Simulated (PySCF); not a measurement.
Gas-phase reaction: GaH + 5 C3H4 (allene) = Ga(CH3)3 + 2 C6H6

Computed with PySCF and rigid-rotor harmonic-oscillator thermochemistry at 1 bar. † marks an energy on the PBE0/def2-TZVP geometry and frequencies; other levels use their own. MP2 and CCSD(T) freeze the core. All species are closed-shell singlets. B3LYP is the form with VWN-RPA correlation. Ga: all electrons, no relativistic terms. GaH: computed as isolated molecules; such fragments, hydroxides, amides, oligomers or adducts are transient or little studied in the gas. MP2 isn't extrapolated to the basis-set limit. CCSD(T) isn't extrapolated to the basis-set limit.

| level | ΔH°(298 K), kJ |
|---|---|
| B3LYP/def2-TZVP† | -897 |
| BLYP/def2-TZVP† | … |
| CCSD(T)/def2-SVP† | … |
| MP2/def2-SVP† | … |
| PBE/def2-SVP | -1020 |
| PBE/def2-TZVP† | -964 |
| ωB97M-V/def2-TZVP† | -1001 |

Problem. Some entries are withheld; supply them.

Solution. 
- BLYP/def2-TZVP†, ΔH°(298 K), kJ: -808
- CCSD(T)/def2-SVP†, ΔH°(298 K), kJ: -1022
- MP2/def2-SVP†, ΔH°(298 K), kJ: -1155
